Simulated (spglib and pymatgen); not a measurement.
LiMg in Pmma

Space group Pmma (No. 51); a = 5.0257 Å, b = 3.0524 Å, c = 5.3805 Å, α = β = γ = 90.00°

| atom | site | symmetry | x | y | z |
|---|---|---|---|---|---|
| Li | 2f | mm2 | 0.2500 | 0.5000 | 0.3344 |
| Mg | 2e | mm2 | 0.7500 | 0.0000 | 0.1713 |

Q: Do the factor-group analysis of the Γ-point phonons.

A: Point group mmm, 4 atoms in the primitive cell, 12 modes. Γ = 2Ag + 2B2g + 2B3g + 2B1u + 2B2u + 2B3u. Acoustic: B1u + B2u + B3u. IR active: B1u + B2u + B3u. Raman active: 2Ag + 2B2g + 2B3g. Silent: none. (Labels as in phonopy's character tables, standard setting.)

Structure: Materials Project mp-1094675, relaxed with DFT. By spglib and pymatgen, symprec 0.01 Å.
